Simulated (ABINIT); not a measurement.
**Input and output of a self-consistent single point for SiO2 (P4_2/mnm, 6 atoms in the cell) (ABINIT)**

Method: PBE, norm-conserving pseudopotentials (PseudoDojo nc-sr-05 PBE standard) (plane waves; ABINIT).

This input was run:

```
# SiO2, PseudoDojo nc-sr-05 PBE standard
pp_dirpath "./"
pseudos "Si.upf, O.upf"
acell 8.1123259119 8.1123259119 5.1617264382
rprim
         1.0000000000    0.0000000000    0.0000000000
         0.0000000000    1.0000000000    0.0000000000
         0.0000000000    0.0000000000    1.0000000000
natom 6
ntypat 2
znucl 14 8
typat 1 1 2 2 2 2
xcart
         4.0561629560    4.0561629560    2.5808632191
         0.0000000000    0.0000000000    0.0000000000
         5.6231398291    5.6231398291    0.0000000000
         2.4891860828    2.4891860828    0.0000000000
         6.5453490388    1.5669768731    2.5808632191
         1.5669768731    6.5453490388    2.5808632191
ecut 84 Ry
occopt 1
nband 18
kptopt 1
ngkpt 8 8 12
nshiftk 1
shiftk 0 0 0
nstep 100
toldfe 1.0e-09
prtwf 0
prtden 0
prtvol 1
enunit 1
```

Output, abridged:

```
 Symmetries : space group P4_2/m n m (#136); Bravais tP (primitive tetrag.)

 -outvars: echo values of preprocessed input variables --------
            acell      8.1123259119E+00  8.1123259119E+00  5.1617264382E+00 Bohr
             ecut      4.20000000E+01 Hartree
           enunit           1
              ixc     -101130
         kptrlatt        8    0    0      0    8    0      0    0   12
          kptrlen      6.19407173E+01
            natom           6
            nband          18
            ngfft          48      48      32
             nkpt         105
            nstep         100
             nsym          16
           ntypat           2
          spgroup         136
           toldfe      1.00000000E-09 Hartree
            typat      1  1  2  2  2  2
             xred      5.0000000000E-01  5.0000000000E-01  5.0000000000E-01
                       3.0817570718E-12  3.0817570718E-12  0.0000000000E+00
                       6.9316000000E-01  6.9316000000E-01  0.0000000000E+00
                       3.0684000001E-01  3.0684000001E-01  0.0000000000E+00
                       8.0684000001E-01  1.9316000000E-01  5.0000000000E-01
                       1.9316000000E-01  8.0684000001E-01  5.0000000000E-01
            znucl       14.00000    8.00000

== DATASET  1 ==================================================================

 Real(R)+Recip(G) space primitive vectors, cartesian coordinates (Bohr,Bohr^-1):
 R(1)=  8.1123259  0.0000000  0.0000000  G(1)=  0.1232692  0.0000000  0.0000000
 R(2)=  0.0000000  8.1123259  0.0000000  G(2)=  0.0000000  0.1232692  0.0000000
 R(3)=  0.0000000  0.0000000  5.1617264  G(3)=  0.0000000  0.0000000  0.1937336
 Unit cell volume ucvol=  3.3969235E+02 bohr^3
 Angles (23,13,12)=  9.00000000E+01  9.00000000E+01  9.00000000E+01 degrees

 getcut: wavevector=  0.0000  0.0000  0.0000  ngfft=  48  48  32
         ecut(hartree)=     42.000   => boxcut(ratio)=   2.02818

12 -101130 2 -1 1510                          pspcod,pspxc,lmax,lloc,mmax
     nproj     2     2     2

12 -101130 2 -1 936                           pspcod,pspxc,lmax,lloc,mmax
     nproj     2     2     1

   1.39098431E+03                                ecore*ucvol(ha*bohr**3)

 newkpt: prtvol=0 or 1, do not print more k-points.
_setup2: Arith. and geom. avg. npw (full set) are    4416.152    4416.136

--- !BeginCycle
solver: {iscf: 7, nstep: 100, nline: 4, wfoptalg: 0, }
tolerances: {toldfe: 1.00E-09, }
...

     iter   Etot(hartree)      deltaE(h)  residm     vres2
 ETOT  1  -74.533087882230    -7.453E+01 2.118E-01 6.126E+02
 ETOT  2  -74.669319264456    -1.362E-01 3.621E-02 4.635E+02
 ETOT  3  -74.863622327100    -1.943E-01 2.198E-02 2.607E+00
 ETOT  4  -74.864508608438    -8.863E-04 7.073E-03 2.142E-02
 ETOT  5  -74.864512331816    -3.723E-06 3.905E-03 1.302E-03
 ETOT  6  -74.864512450188    -1.184E-07 4.446E-03 1.667E-05
 ETOT  7  -74.864512452631    -2.443E-09 1.256E-03 9.744E-07
 ETOT  8  -74.864512452811    -1.797E-10 1.821E-03 2.201E-08
 ETOT  9  -74.864512452815    -4.619E-12 4.640E-04 4.115E-10

 At SCF step    9, etot is converged :
  for the second time, diff in etot=  4.619E-12 < toldfe=  1.000E-09

 Cartesian components of stress tensor (hartree/bohr^3)
  sigma(1 1)=  3.85165266E-04  sigma(3 2)=  0.00000000E+00
  sigma(2 2)=  3.85165266E-04  sigma(3 1)=  0.00000000E+00
  sigma(3 3)=  4.95524137E-04  sigma(2 1)=  0.00000000E+00

 ----iterations are completed or convergence reached----

 reduced coordinates (array xred) for    6 atoms
       0.500000000003      0.500000000003      0.500000000000
       0.000000000003      0.000000000003      0.000000000000
       0.693160000001      0.693160000001      0.000000000000
       0.306840000005      0.306840000005      0.000000000000
       0.806840000005      0.193160000001      0.500000000000
       0.193160000001      0.806840000005      0.500000000000
 cartesian forces (eV/Angstrom) at end:
    1     -0.00000000000000    -0.00000000000000    -0.00000000000000
    2     -0.00000000000000    -0.00000000000000    -0.00000000000000
    3     -0.20878920303714    -0.20878920303714    -0.00000000000000
    4      0.20878920303714     0.20878920303714    -0.00000000000000
    5      0.20878920303714    -0.20878920303714    -0.00000000000000
    6     -0.20878920303714     0.20878920303714    -0.00000000000000
 frms,max,avg= 1.3919280E-01 2.0878920E-01   0.000E+00  0.000E+00  0.000E+00 e/A
 length scales=  8.112325911900  8.112325911900  5.161726438200 bohr
              =  4.292857981232  4.292857981232  2.731467988072 angstroms
 Fermi (or HOMO) energy (eV) =   5.87728   Average Vxc (eV)= -11.80951
 Eigenvalues (   eV  ) for nkpt= 105  k points:
 kpt#   1, nband= 18, wtk=  0.00130, kpt=  0.0000  0.0000  0.0000 (reduced coord)
 -15.83967  -12.58268  -12.58268  -12.42119   -4.47301   -0.10573   -0.10573    0.30502
   0.83398    1.11534    2.95202    2.95202    3.41503    5.04777    5.04777    5.87728
  10.24303   12.29887
 prteigrs : prtvol=0 or 1, do not print more k-points.

--- !EnergyTerms
comment             : Components of total free energy in Hartree
kinetic             :  4.86235775478490E+01
hartree             :  1.63073117351932E+01
xc                  : -2.01943059251406E+01
Ewald energy        : -6.22459046838444E+01
psp_core            :  4.09483557846553E+00
local_psp           : -5.16502293448871E+01
non_local_psp       : -9.79979736045080E+00
total_energy        : -7.48645124528153E+01
total_energy_eV     : -2.03716698584531E+03
band_energy         : -2.66861687956167E+00
...

-Cartesian components of stress tensor (GPa)         [Pressure= -1.2414E+01 GPa]
- sigma(1 1)=  1.13319514E+01  sigma(3 2)=  0.00000000E+00
- sigma(2 2)=  1.13319514E+01  sigma(3 1)=  0.00000000E+00
- sigma(3 3)=  1.45788210E+01  sigma(2 1)=  0.00000000E+00

 Calculation completed.
```

The run converged in 9 iterations.

The starting cell comes from a database of computed structures (which also holds hypothetical and non-ambient phases and stackings), without a prior relaxation at this level. Its lattice was rescaled by a random factor within 2.5 % of one. With a pressure of about -12 GPa the cell is away from its equilibrium volume at this level.

Cost on one core of a shared machine: roughly 5 min.
